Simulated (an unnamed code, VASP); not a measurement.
# Cross-check of SrNi2As2 between VASP and the unnamed code

One calculation is typed for both programs; each brings its own data sets and cutoff. How far apart do they land?

Program: the unnamed code. Level of theory: plane waves, with VASP 6.6.1 beside it; single point at LDA and relaxation of cell and atoms at r2SCAN with rVV10. Results are calculated unless marked as measured.

### Step 1. The structure

It takes space group I4/mmm (No. 139, tetragonal). Conventional cell: a = 4.073 Å, b = 4.073 Å, c = 10.991 Å, α = 90.00°, β = 90.00°, γ = 90.00°. Nearest to Sr lie 10 As at 3.29 to 3.90 Å and 8 Ni at 3.42 Å. Ni has 4 As at 2.34 Å and 4 Ni at 2.88 Å and 4 Sr at 3.42 Å nearest. As has 4 Ni at 2.34 Å and 5 As at 3.19 to 3.69 Å and 5 Sr at 3.29 to 3.90 Å nearest. Farther neighbours are not listed.

Structure file:

```xyz
10
Lattice="-4.0733 4.0733 10.9912 0.0000 0.0000 10.9912 0.0000 4.0733 0.0000" Properties=species:S:1:pos:R:3 pbc="T T T"
Sr    0.0000    0.0000    0.0000
Sr   -2.0366    2.0366    5.4956
Ni    0.0000    2.0366    2.7478
Ni   -2.0366    4.0733    8.2434
Ni   -2.0366    4.0733   13.7390
Ni    0.0000    2.0366    8.2434
As    0.0000    0.0000    7.0923
As   -2.0366    2.0366   12.5879
As    0.0000    0.0000    3.8989
As   -2.0366    2.0366    9.3945
```

### Step 2. VASP: single point, LDA

With cell and atoms fixed, the geometry can't cause a difference; cores, projectors, grids and the points listed under the comparison can.

Lines of VASP's logs that name or quote its potential files are left out.

INCAR

```
SYSTEM = SrNi2As2
PREC = Accurate
ENCUT = 400
EDIFF = 1E-06
NELM = 100
ISMEAR = -1
SIGMA = 0.05
LREAL = .FALSE.
ALGO = Normal
GGA = CA
NBANDS = 55
ISPIN = 2
MAGMOM = 0 0 1 -1 1 -1 0 0 0 0
LASPH = .TRUE.
LMAXMIX = 4
LORBIT = 11
LWAVE = .FALSE.
LCHARG = .FALSE.
KPAR = 8
ISIF = 2
```

POSCAR

```
SrNi2As2
1.0
   -4.0732554650      4.0732554650     10.9912001768
    0.0000000000      0.0000000000     10.9912001768
    0.0000000000      4.0732554650      0.0000000000
Sr Ni As
2 4 4
Direct
    0.0000000000      0.0000000000      0.0000000000
    0.5000000000      0.0000000000      0.0000000000
    0.0000000000      0.2500000000      0.5000000000
    0.5000000000      0.2500000000      0.5000000000
    0.5000000000      0.7500000000      0.5000000000
    0.0000000000      0.7500000000      0.5000000000
    0.0000000000      0.6452732300      0.0000000000
    0.5000000000      0.6452732300      0.0000000000
    0.0000000000      0.3547267700      0.0000000000
    0.5000000000      0.3547267700      0.0000000000
```

KPOINTS

```
Automatic mesh
0
Gamma
8 8 8
0 0 0
```

The projector-augmented-wave data sets are Sr_sv, Ni and As (PBE family, release 64).

On the command line:

```
> mpirun -np 8 vasp_std
```

Numbers of over 12 decimals in the logs are rounded to 6 here.

What it wrote:

```text
[banner, memory and clock lines left out]
running    8 mpi-ranks, on    1 nodes
 distrk:  each k-point on    1 cores,    8 groups
 distr:  one band on    1 cores,    1 groups

 POSCAR found type information on POSCAR SrNiAs
 POSCAR found :  3 types and      10 ions
|                                                                             |
|           W    W    AA    RRRRR   N    N  II  N    N   GGGG   !!!           |
|           W    W   A  A   R    R  NN   N  II  NN   N  G    G  !!!           |
|           W    W  A    A  R    R  N N  N  II  N N  N  G       !!!           |
|           W WW W  AAAAAA  RRRRR   N  N N  II  N  N N  G  GGG   !            |
|           WW  WW  A    A  R   R   N   NN  II  N   NN  G    G                |
|           W    W  A    A  R    R  N    N  II  N    N   GGGG   !!!           |
|                                                                             |
|     For optimal performance we recommend to set                             |
|       NCORE = 2 up to number-of-cores-per-socket                            |
|     NCORE specifies how many cores store one orbital (NPAR=cpu/NCORE).      |
|     This setting can greatly improve the performance of VASP for DFT.       |
|     The default, NCORE=1 might be grossly inefficient on modern             |
|     multi-core architectures or massively parallel machines. Do your        |
|     Unfortunately you need to use the default for GW and RPA                |
|     calculations (for HF NCORE is supported but not extensively tested      |
|     yet).                                                                   |
|                                                                             |

|                                                                             |
|               ----> ADVICE to this user running VASP <----                  |
|                                                                             |
|     You enforced a specific xc type in the INCAR file but a different       |
|     [... a line on the potential file left out ...]
|     I HOPE YOU KNOW WHAT YOU ARE DOING!                                     |
|                                                                             |

 LDA part: xc-table for (Slater(with rela. corr.)+CA(PZ))
 , standard interpolation
 POSCAR, INCAR and KPOINTS ok, starting setup
 FFT: planning ... GRIDC
 FFT: planning ... GRID_SOFT
 FFT: planning ... GRID
 WAVECAR not read
 entering main loop
       N       E                     dE             d eps       ncg     rms          rms(c)
DAV:   1     0.599567535411E+03    0.59957E+03   -0.28671E+04 16500   0.126E+03
DAV:   2     0.890819120010E+00   -0.59868E+03   -0.56846E+03 16752   0.336E+02
DAV:   3    -0.605719749898E+02   -0.61463E+02   -0.58668E+02 19091   0.121E+02
DAV:   4    -0.647312435020E+02   -0.41593E+01   -0.41072E+01 26297   0.246E+01
DAV:   5    -0.649288062052E+02   -0.19756E+00   -0.19718E+00 25511   0.486E+00    0.406E+01
DAV:   6    -0.828129754055E+02   -0.17884E+02   -0.17984E+02 22155   0.138E+02    0.474E+01
DAV:   7    -0.589608815938E+02    0.23852E+02   -0.57861E+01 21192   0.893E+01    0.115E+01
DAV:   8    -0.600478542216E+02   -0.10870E+01   -0.18181E+01 24307   0.348E+01    0.138E+01
DAV:   9    -0.589365709377E+02    0.11113E+01   -0.55600E+00 23382   0.228E+01    0.497E+00
DAV:  10    -0.590356736054E+02   -0.99103E-01   -0.28244E-01 20810   0.281E+00    0.360E+00
DAV:  11    -0.590639720588E+02   -0.28298E-01   -0.46659E-02 23487   0.197E+00    0.246E+00
DAV:  12    -0.590772158953E+02   -0.13244E-01   -0.15179E-02 23401   0.938E-01    0.143E+00
DAV:  13    -0.590739513834E+02    0.32645E-02   -0.37147E-03 23674   0.547E-01    0.717E-01
DAV:  14    -0.590716962877E+02    0.22551E-02   -0.38637E-03 24577   0.648E-01    0.244E-01
DAV:  15    -0.590715759201E+02    0.12037E-03   -0.12095E-03 26391   0.198E-01    0.134E-01
DAV:  16    -0.590715638859E+02    0.12034E-04   -0.10351E-04 27200   0.710E-02    0.704E-02
DAV:  17    -0.590715705070E+02   -0.66210E-05   -0.26495E-05 24591   0.470E-02    0.354E-02
DAV:  18    -0.590715636670E+02    0.68400E-05   -0.22390E-05 22148   0.523E-02    0.172E-02
DAV:  19    -0.590715640039E+02   -0.33693E-06   -0.24660E-06 15051   0.902E-03
   1 F= -.59071564E+02 E0= -.59047752E+02  d E =-.476237E-01  mag=     0.0000
```

Parts of OUTCAR (step 2):

```text
ion  position               nearest neighbor table
   1  0.000  0.000  0.000-   8 3.29   8 3.29  10 3.29  10 3.29   8 3.29   8 3.29  10 3.29  10 3.29
                             4 3.42   3 3.42   5 3.42   5 3.42   6 3.42   6 3.42   4 3.42   3 3.42
   2  0.500  0.000  0.000-   7 3.29   7 3.29   9 3.29   9 3.29   7 3.29   7 3.29   9 3.29   9 3.29
                             3 3.42   4 3.42   5 3.42   6 3.42   6 3.42   5 3.42   3 3.42   4 3.42
   3  0.000  0.250  0.500-   9 2.34   9 2.34   8 2.34   8 2.34   5 2.88   5 2.88   5 2.88   5 2.88
                             2 3.42   1 3.42   2 3.42   1 3.42
   4  0.500  0.250  0.500-  10 2.34  10 2.34   7 2.34   7 2.34   6 2.88   6 2.88   6 2.88   6 2.88
                             1 3.42   1 3.42   2 3.42   2 3.42
   5  0.500  0.750  0.500-   8 2.34   8 2.34   9 2.34   9 2.34   3 2.88   3 2.88   3 2.88   3 2.88
                             2 3.42   1 3.42   1 3.42   2 3.42
   6  0.000  0.750  0.500-   7 2.34   7 2.34  10 2.34  10 2.34   4 2.88   4 2.88   4 2.88   4 2.88
                             1 3.42   2 3.42   2 3.42   1 3.42
   7  0.000  0.645  0.000-   6 2.34   4 2.34   6 2.34   4 2.34   2 3.29   2 3.29   2 3.29   2 3.29
                             1 3.90
   8  0.500  0.645  0.000-   5 2.34   3 2.34   5 2.34   3 2.34   1 3.29   1 3.29   1 3.29   1 3.29
                             2 3.90
   9  0.000  0.355  0.000-   3 2.34   3 2.34   5 2.34   5 2.34   2 3.29   2 3.29   2 3.29   2 3.29
                             1 3.90
  10  0.500  0.355  0.000-   4 2.34   4 2.34   6 2.34   6 2.34   1 3.29   1 3.29   1 3.29   1 3.29
                             2 3.90

  LATTYP: Found a simple tetragonal cell.
 ALAT       =     4.0732554650
 C/A-ratio  =     2.6983822329

 Subroutine GETGRP returns: Found 16 space group operations
 (whereof 16 operations were pure point group operations)

The static configuration has the point symmetry D_4h.

 Found     75 irreducible k-points:

   k-points           NKPTS =     75   k-points in BZ     NKDIM =     75   number of bands    NBANDS=     55

   dimension x,y,z NGX =    84 NGY =   72 NGZ =   28
   dimension x,y,z NGXF=   168 NGYF=  144 NGZF=   56

   ENCUT  =  400.0 eV  29.40 Ry    5.42 a.u.  20.24 17.92  6.64*2*pi/ulx,y,z

   NELECT =      80.0000    total number of electrons

 k-points in reciprocal lattice and weights: Automatic mesh
   0.00000000  0.00000000  0.00000000       0.002
   0.12500000  0.00000000  0.00000000       0.008
   0.25000000  0.00000000  0.00000000       0.008
   0.37500000  0.00000000  0.00000000       0.008
   0.50000000  0.00000000  0.00000000       0.004
   0.00000000  0.12500000  0.00000000       0.016
   0.12500000  0.12500000  0.00000000       0.004
   0.37500000  0.12500000  0.00000000       0.016
   0.50000000  0.12500000  0.00000000       0.016
[...]
0.37500000  0.37500000  0.50000000       0.004
   0.50000000  0.50000000  0.50000000       0.002

 average (electrostatic) potential at core
       1 -34.9825       2 -34.9825       3 -84.9986       4 -84.9986       5 -84.9986
       6 -84.9986       7 -48.4620       8 -48.4620       9 -48.4620      10 -48.4620

 E-fermi :   5.7603

 spin component 1
 k-point     1 :       0.0000    0.0000    0.0000
  band No.  band energies     occupation
    ...
     34       4.6313      1.00000
     35       4.6313      1.00000
     36       4.8437      1.00000
     37       4.8440      1.00000
     38       5.6099      0.95293
     39       5.7752      0.42587
     40       6.5334      0.00000
     41       6.7584      0.00000
     42       7.1988      0.00000
     43       7.1988      0.00000
    ...

 k-point     2 :       0.1250    0.0000    0.0000
  band No.  band energies     occupation
    ...
     34       4.3598      1.00000
     35       4.4435      1.00000
     36       5.0412      1.00000
     37       5.0769      1.00000
     38       5.5327      0.98956
     39       5.9007      0.05687
     40       5.9943      0.00919
     41       7.0002      0.00000
     42       7.0759      0.00000
     43       7.3471      0.00000
    ...

 k-point     3 :       0.2500    0.0000    0.0000
  band No.  band energies     occupation
    ...
     35       4.2149      1.00000
     36       5.2525      0.99996
     37       5.3970      0.99930
     38       5.4123      0.99905
     39       5.4498      0.99800
     40       6.0819      0.00161
     41       6.5901      0.00000
     42       7.0897      0.00000
     43       7.5073      0.00000
     44       7.5691      0.00000
    ...

 k-point     4 :       0.3750    0.0000    0.0000
  band No.  band energies     occupation
    ...
     34       4.0733      1.00000
     35       4.2337      1.00000
     36       4.8417      1.00000
     37       5.2462      0.99997
     38       5.6699      0.85905
     39       5.8363      0.17941
     40       6.0009      0.00806
     41       6.2022      0.00014
     42       7.1993      0.00000
     43       7.2469      0.00000
    ...

 k-point     5 :       0.5000    0.0000    0.0000
  band No.  band energies     occupation
    ...
     34       3.9338      1.00000
     35       4.4709      1.00000
     36       4.4709      1.00000
     37       5.4215      0.99886
     38       5.4215      0.99886
     39       5.9099      0.04777
     40       5.9099      0.04777
     41       6.6477      0.00000
     42       6.6477      0.00000
     43       7.4804      0.00000
    ...

 k-point     6 :       0.0000    0.1250    0.0000
  band No.  band energies     occupation
    ...
     34       4.3667      1.00000
     35       4.4405      1.00000
     36       5.0422      1.00000
     37       5.0752      1.00000
     38       5.2899      0.99992
     39       6.0238      0.00511
     40       6.1899      0.00019
     41       7.0115      0.00000
     42       7.0197      0.00000
     43       7.3934      0.00000
    ...

  Total       -5.5779617     -5.5779617     -5.8434078      0.0000000      0.0000000      0.0000000
  in kB      -49.0069524    -49.0069524    -51.3391133      0.0000000      0.0000000      0.0000000
  external PRESSURE =     -49.7843394 kB  Pullay stress =       0.0000000 kB

  energy-cutoff  :      400.00
  volume of cell :      182.36
      direct lattice vectors                 reciprocal lattice vectors
    -4.073255465  4.073255465 10.991200177    -0.245503875  0.000000000  0.000000000
     0.000000000  0.000000000 10.991200177     0.245503875  0.000000000  0.090981875
     0.000000000  4.073255465  0.000000000     0.245503875  0.245503875  0.000000000

 POSITION                                       TOTAL-FORCE (eV/Angst)
 -----------------------------------------------------------------------------------
      0.00000      0.00000      0.00000         0.000000      0.000000     -0.000000
     -2.03663      2.03663      5.49560         0.000000      0.000000     -0.000000
      0.00000      2.03663      2.74780        -0.000000      0.000000     -0.000000
     -2.03663      4.07326      8.24340         0.000000     -0.000000     -0.000000
     -2.03663      4.07326     13.73900         0.000000     -0.000000     -0.000000
      0.00000      2.03663      8.24340         0.000000     -0.000000     -0.000000
      0.00000      0.00000      7.09233        -0.000000      0.000000      0.111654
     -2.03663      2.03663     12.58793        -0.000000      0.000000      0.111654
      0.00000      0.00000      3.89887         0.000000     -0.000000     -0.111654
     -2.03663      2.03663      9.39447         0.000000      0.000000     -0.111654
 -----------------------------------------------------------------------------------
    total drift:                               -0.000000      0.000000     -0.000000

  FREE ENERGIE OF THE ION-ELECTRON SYSTEM (eV)
  ---------------------------------------------------
  free  energy   TOTEN  =       -59.0715640039 eV

  energy  without entropy=      -59.0239403045  energy(sigma->0) =      -59.04775215

 total charge
# of ion       s       p       d       tot
------------------------------------------
    1        2.005   5.713   0.246   7.964
    2        2.005   5.713   0.246   7.964
    3        0.457   0.485   8.477   9.419
    4        0.457   0.485   8.477   9.419
    5        0.457   0.485   8.477   9.419
    6        0.457   0.485   8.477   9.419
    7        1.227   1.529   0.070   2.827
    8        1.227   1.529   0.070   2.827
    9        1.227   1.529   0.070   2.827
   10        1.227   1.529   0.070   2.827
--------------------------------------------------
tot         10.745  19.483  34.683  64.911

 magnetization (x)
# of ion       s       p       d       tot
------------------------------------------
    1        0.000   0.000   0.000   0.000
    2        0.000   0.000   0.000   0.000
    3       -0.000  -0.000  -0.000  -0.000
    4        0.000   0.000   0.000   0.000
    5       -0.000  -0.000  -0.000  -0.000
    6        0.000   0.000   0.000   0.000
    7       -0.000   0.000  -0.000  -0.000
    8        0.000  -0.000   0.000   0.000
    9        0.000  -0.000   0.000   0.000
   10       -0.000   0.000  -0.000  -0.000
--------------------------------------------------
tot          0.000   0.000   0.000   0.000

[... 1 further part left out ...]
```

At this level the cell is under a tension of 5.0 GPa, so at these settings it is away from equilibrium.

(Part 1 of 3 ends here.)

[Lines on the potential files, build, host, timing and source positions are cut from VASP's logs without a mark.]

[Logs are printed without paths, hosts, clocks, repeated set-up lines and the standing remarks that a program may print on its own settings, such as how far it seeks lower states.]

[Hosts, paths, dates, database ids (printed as entryN), source tags and the programs' standing remarks are cut or masked in the printed files.]
